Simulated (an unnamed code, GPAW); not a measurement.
# Si/Au(110): simulated STM images, part 2 of 3

Aim: Tersoff-Hamann images of Si/Au(110) at several biases.

GPAW 26.7.0 and the unnamed code; unnamed-code plane waves; slab in vacuum with a dipole correction, relaxation (the session's first sound run).

So far, upper work function (eV): step 2 (relaxation) 4.52.

## Step 3: Plane waves, PBE

The work function is the vacuum plateau of the electrostatic potential less the Fermi level; a dipole layer lets the two faces have plateaus of their own.

This step: GPAW, PAW setups; slab in vacuum (GPAW 26.7.0).

File run.py:

```python
import json
import numpy as np
from ase import Atoms
from ase.dft.stm import STM
from gpaw import GPAW, PW

slab = Atoms(
    ['Au', 'Au', 'Au', 'Au', 'Au', 'Si'],
    positions=[
        [0.00000, 0.00000, 9.00000],
        [2.04000, 1.44250, 10.44250],
        [0.00000, 0.00000, 11.88500],
        [2.04000, 1.44250, 13.44622],
        [0.00000, 0.00000, 15.00117],
        [2.04000, 0.00000, 16.32665]],
    cell=[[4.08, 0.0, 0.0], [0.0, 2.885, 0.0], [0.0, 0.0, 25.37144]],
    pbc=[True, True, False])

slab.calc = GPAW(mode=PW(400), xc='PBE', kpts={'size': (8, 11, 1), 'gamma': True},
                 occupations={'name': 'fermi-dirac', 'width': 0.1}, nbands='200%',
                 convergence={'density': 1e-05}, maxiter=200,
                 poissonsolver={'dipolelayer': 'xy'},
                 symmetry={'tolerance': 1e-3}, txt='slab.txt')
result = {}
energy = slab.get_potential_energy()
fermi = slab.calc.get_fermi_level()
v = slab.calc.get_electrostatic_potential().mean((0, 1)) - fermi
n = slab.calc.get_pseudo_density().mean((0, 1))
L = slab.cell[2, 2]
z = np.arange(len(v)) * L / len(v)
low, high = slab.positions[:, 2].min(), slab.positions[:, 2].max()
below, above = np.interp([low - 6.8, high + 6.8], z, v)
slopes = [np.interp(x, z, np.gradient(v, z)) for x in (low - 6.8, high + 6.8)]
eps = np.array([[slab.calc.get_eigenvalues(k, s) for k in range(len(slab.calc.get_ibz_k_points()))]
                for s in range(slab.calc.get_number_of_spins())]) - fermi
top, bottom = eps[eps < 0].max(), eps[eps > 0].min()
dipole = slab.get_dipole_moment()[2]
print(f'energy {energy:.4f} eV, Fermi level {fermi:.4f} eV, dipole {dipole:.5f} e A')
print(f'potential 6.8 A off the faces, from the Fermi level: lower {below:.4f} eV, upper {above:.4f} eV')
print(f'slope of the potential there: lower {slopes[0]:.5f}, upper {slopes[1]:.5f} eV/A')
print(f'nearest levels on the mesh: {top:.4f} and {bottom:.4f} eV')
print('magnetic moment', round(slab.get_magnetic_moment(), 3))
result.update(energy=energy, fermi=fermi, dipole=dipole, below=below, above=above, slopes=slopes, edges=[top, bottom],
              z=z.tolist(), v=v.tolist(), n=n.tolist(), positions=slab.positions.tolist(),
              forces=slab.get_forces(apply_constraint=False).tolist(), moments=slab.get_magnetic_moments().tolist())

# Images need the states of the whole zone, up to time reversal
slab.calc = slab.calc.fixed_density(symmetry={'point_group': False}, txt='states.txt',
                                    convergence={'bands': 'CBM+2.3'})
stm = STM(slab)
result['stm'] = []
for bias in [-1.5, 2.0]:
    height = high + 4.0
    current = stm.get_averaged_current(bias, height)
    x, y, h = stm.scan(bias, current)
    i, f = divmod(height / L * stm.ldos.shape[2], 1)
    I = abs((1 - f) * stm.ldos[:, :, int(i)] + f * stm.ldos[:, :, int(i) + 1])
    print(f'bias {bias} V: mean current at 4.0 A {current:.4e}, corrugation {np.ptp(h):.4f} A')
    result['stm'].append(dict(bias=bias, current=current, h=(h - high).tolist(), I=I.tolist()))
json.dump(result, open('result.json', 'w'))
```

Launch:

```
> OMP_NUM_THREADS=1 OPENBLAS_NUM_THREADS=1 python run.py
```

The log of the run:

```text
energy -19.4288 eV, Fermi level 0.1405 eV, dipole 0.02356 e A
potential 6.8 A off the faces, from the Fermi level: lower 4.8944 eV, upper 4.5265 eV
slope of the potential there: lower -0.00000, upper -0.00001 eV/A
nearest levels on the mesh: -0.0076 and 0.0517 eV
magnetic moment 0.0
bias -1.5 V: mean current at 4.0 A 8.1706e-06, corrugation 0.4081 A
bias 2.0 V: mean current at 4.0 A 5.0839e-05, corrugation 0.3086 A
```

This step gave:

```
dipole along the normal                    : 0.02356 e·Å
levels nearest the Fermi level on the mesh : -0.007626, 0.05171 eV from the Fermi level
upper work function                        : 4.527 eV
lower work function                        : 4.894 eV
corrugation -1.5                           : 0.4081 Å
corrugation 2                              : 0.3086 Å
```

The electrostatic potential energy of an electron (without an applied field's), less the Fermi level, planar mean oscillates, so the rows of the table below give means over windows of 1.48 Å about each position, cut where the curve ends. Its maxima inside the range that stand out by 2 % of the span (Å: eV): 9.7: -5.96, 11.2: -6.35, 12.7: -4.61, 14.2: -5.04, 15.8: -6.78. Its minima: 9.0: -12.7, 10.5: -13.5, 11.8: -13.4, 13.4: -13.3, 15.0: -14.1, 16.3: -9.99.

Electrostatic potential energy of an electron (without an applied field's), less the Fermi level, planar mean against z; means over each step:

z (Å), electrostatic potential energy of an electron (without an applied field's), less the Fermi level, planar mean (eV) and a bar from the least value:
```
     0.74        4.9 ##############################
     2.22        4.9 ##############################
     3.70        4.9 ##############################
     5.18        4.9 ##############################
     6.66        4.8 ##############################
     8.14       -0.9 ##################
     9.62       -9.6 #
    11.10       -9.9 
    12.58       -8.6 ###
    14.06       -9.0 ##
    15.54      -10.1 
    17.02       -1.8 #################
    18.50        4.4 #############################
    19.98        4.5 #############################
    21.46        4.5 #############################
    22.94        4.5 #############################
    24.42        4.5 #############################
```

The pseudo valence density, planar mean oscillates, so the rows of the table below give means over windows of 1 Å about each position, cut where the curve ends. Its maxima inside the range that stand out by 2 % of the span (Å: e/Å³): 9.1: 0.804, 10.4: 0.832, 11.8: 0.837, 13.5: 0.813, 15.0: 0.839. Its minima: 9.7: 0.489, 11.2: 0.488, 12.7: 0.430, 14.2: 0.435.

The pseudo valence density, planar mean by z; means over each step:

z (Å), pseudo valence density, planar mean (e/Å³) and a bar:
```
        5      0.000 
        6      0.001 
        7      0.009 
        8      0.156 #######
        9      0.657 #############################
       10      0.627 ############################
       11      0.602 ##########################
       12      0.678 ##############################
       13      0.586 ##########################
       14      0.555 ########################
       15      0.682 ##############################
       16      0.307 ##############
       17      0.130 ######
       18      0.021 #
       19      0.001 
       20      0.000 
       21      0.000
```

Tip height over the top atom over a1 and a2. Sample bias -1.5 V, constant current at the mean current 4.0 Å over the top atom.

Values in Å, 14 rows by 16 columns, each cell a mean:
```
3.77 3.81 3.87 3.94 4.02 4.08 4.12 4.14 4.15 4.14 4.11 4.07 3.99 3.93 3.86 3.80
3.77 3.80 3.87 3.94 4.02 4.08 4.12 4.14 4.15 4.14 4.11 4.07 3.99 3.92 3.86 3.79
3.76 3.80 3.86 3.93 4.01 4.07 4.11 4.14 4.14 4.13 4.11 4.06 3.99 3.92 3.85 3.79
3.75 3.79 3.86 3.93 4.01 4.07 4.11 4.13 4.14 4.13 4.10 4.06 3.98 3.92 3.85 3.78
3.75 3.78 3.85 3.92 4.00 4.06 4.10 4.13 4.13 4.12 4.10 4.06 3.98 3.91 3.84 3.77
3.74 3.78 3.85 3.92 3.99 4.06 4.10 4.12 4.13 4.12 4.10 4.05 3.97 3.91 3.83 3.77
3.74 3.77 3.84 3.92 3.99 4.06 4.10 4.12 4.13 4.12 4.09 4.05 3.97 3.91 3.83 3.76
3.74 3.78 3.85 3.92 3.99 4.06 4.10 4.12 4.13 4.12 4.10 4.05 3.97 3.91 3.83 3.77
3.75 3.78 3.85 3.92 4.00 4.06 4.10 4.13 4.13 4.12 4.10 4.06 3.98 3.91 3.84 3.77
3.75 3.79 3.86 3.93 4.01 4.07 4.11 4.13 4.14 4.13 4.10 4.06 3.98 3.92 3.85 3.78
3.76 3.80 3.86 3.93 4.01 4.07 4.11 4.14 4.14 4.13 4.11 4.06 3.99 3.92 3.85 3.79
3.77 3.80 3.87 3.94 4.02 4.08 4.12 4.14 4.15 4.14 4.11 4.07 3.99 3.92 3.86 3.79
3.77 3.81 3.87 3.94 4.02 4.08 4.12 4.14 4.15 4.14 4.11 4.07 3.99 3.93 3.86 3.80
3.78 3.81 3.87 3.94 4.02 4.08 4.12 4.14 4.15 4.14 4.11 4.07 3.99 3.93 3.86 3.80
```
Columns: a1 from 0 to 0.95; rows upwards: a2 from 0 to 0.929.

Local density of states summed over the bias window over a1 and a2. Sample bias -1.5 V, constant height 4.0 Å over the top atom.

Ten even steps from '0' (0.44 × 1e-5 arbitrary) to '9' (1.22 × 1e-5 arbitrary):
```
00123467899987643210
00123467899987643210
00123467899987643210
00123467899987643210
00013457899987543100
00013457889887543100
00012457889887542100
00013457889887543100
00013457899987543100
00123467899987643210
00123467899987643210
00123467899987643210
00123467899987643210
00123467899987643210
```
Columns: a1 from 0 to 0.95; rows upwards: a2 from 0 to 0.929.

Tip height over the top atom over a1 and a2. Sample bias 2 V, constant current at the mean current 4.0 Å over the top atom.

Ten even steps from '_' (3.83 Å) to '@' (4.14 Å):
```
....::--==**##%%@@@@@@@@@@%%##**==--::..
....::--==**##%%@@@@@@@@@@%%##**==--::..
....::--==++##%%%%@@@@@@%%%%##++==--::..
____..::--++**##%%%%%%%%%%##**++--::..__
____..::--==**####%%%%%%####**==--::..__
____..::--==++**##%%%%%%##**++==--::..__
____..::--==++**####%%####**++==--::..__
____..::--==++**##%%%%%%##**++==--::..__
____..::--==**####%%%%%%####**==--::..__
____..::--++**##%%%%%%%%%%##**++--::..__
....::--==++##%%%%@@@@@@%%%%##++==--::..
....::--==**##%%@@@@@@@@@@%%##**==--::..
....::--==**##%%@@@@@@@@@@%%##**==--::..
....::--++**##%%@@@@@@@@@@%%##**++--::..
```
Columns: a1 from 0 to 0.95; rows upwards: a2 from 0 to 0.929.

Local density of states summed over the bias window over a1 and a2. Sample bias 2 V, constant height 4.0 Å over the top atom.

Ten even steps from '0' (3.67 × 1e-5 arbitrary) to '9' (6.83 × 1e-5 arbitrary):
```
11123567999997653211
01123567899987653211
00123457888887543210
00112456788876542110
00012346677766432100
00012345677765432100
00012345667665432100
00012345677765432100
00012346677766432100
00112456788876542110
00123457888887543210
01123567899987653211
11123567999997653211
11124568999998654211
```
Columns: a1 from 0 to 0.95; rows upwards: a2 from 0 to 0.929.

Force by atom:

```tsv
atom	x (eV/Å)	y (eV/Å)	z (eV/Å)	size
Au1	0.000	0.000	-0.134	0.134
Au2	0.000	0.000	-0.458	0.458
Au3	0.000	0.000	0.473	0.473
Au4	0.000	0.000	0.019	0.019
Au5	0.000	0.000	-0.026	0.026
Si6	0.000	0.000	0.126	0.126
```

The potential is flat to 1.1e-5 eV/Å where it is read, so the vacuum is wide enough. The geometry is the other program's minimum; here the largest force on a free atom is 0.13 eV/Å.

(Part 2 of 3 ends here.)

[Logs are printed without paths, hosts, clocks, repeated set-up lines and the standing remarks that a program may print on its own settings, such as how far it seeks lower states.]

[Hosts, paths, dates, database ids (printed as entryN), source tags and the programs' standing remarks are cut or masked in the printed files.]
